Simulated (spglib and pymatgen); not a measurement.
Space group R-3, hexagonal axes (No. 148); a = b = 4.803 Å, c = 13.071 Å, α = β = 90.00°, γ = 120.00°

```
atom  site  symmetry       x       y       z
----  ----  --------  ------  ------  ------
Mg      3b       -3.  0.0000  0.0000  0.5000
Ni      3a       -3.  0.0000  0.0000  0.0000
F      18f         1  0.3725  0.0239  0.2545
```

Compute the powder pattern for Cu Kα radiation (λ = 1.54184 Å).

Simulated powder pattern, Cu Kα, λ = 1.54184 Å (kinematic, ideal powder, no thermal factors, no anomalous dispersion; the 30 strongest lines at most, above 1 %, up to 2θ = 90°):

```
2θ (°)  d (Å)  I/Imax (%)                     hkl
------  -----  ----------  ----------------------
20.38   4.357          13                  (0003)
22.43   3.964          31              (1 0 -1 1)
25.38   3.509         100              (0 1 -1 2)
34.92   2.570          26              (1 0 -1 4)
37.45   2.401         4.0              (1 1 -2 0)
40.77   2.213         2.6              (0 1 -1 5)
43.01   2.103          44  (1 1 -2 3)+(2 -1 -1 3)
44.09   2.054         1.3              (0 2 -2 1)
45.78   1.982         8.4              (2 0 -2 2)
52.13   1.755          15              (0 2 -2 4)
56.55   1.628         2.2              (2 0 -2 5)
57.08   1.614          36  (1 1 -2 6)+(2 -1 -1 6)
59.19   1.561         2.4  (2 1 -3 1)+(3 -1 -2 1)
60.58   1.529          12  (1 2 -3 2)+(3 -2 -1 2)
60.92   1.521         4.6              (0 1 -1 8)
65.93   1.417          10  (2 1 -3 4)+(3 -1 -2 4)
67.40   1.389         1.5              (0 2 -2 7)
67.56   1.386          16              (3 0 -3 0)
69.81   1.347         2.6  (1 2 -3 5)+(3 -2 -1 5)
71.39   1.321         1.8   (0 3 -3 3)+(3 0 -3 3)
73.74   1.285         4.9              (2 0 -2 8)
76.37   1.247         3.3             (1 0 -1 10)
76.68   1.243         5.7  (2 -1 -1 9)+(1 1 -2 9)
79.74   1.203         1.6  (3 -1 -2 7)+(2 1 -3 7)
83.51   1.158         3.0  (4 -2 -2 3)+(2 2 -4 3)
84.27   1.149         1.9  (4 -3 -1 1)+(1 3 -4 1)
85.47   1.136         6.4  (4 -1 -3 2)+(3 1 -4 2)
85.77   1.133         4.7  (3 -2 -1 8)+(1 2 -3 8)
88.31   1.107         1.4             (0 2 -2 10)
```

Structure: Materials Project mp-1409292, relaxed with DFT. Worked out with spglib and pymatgen to 0.01 Å.
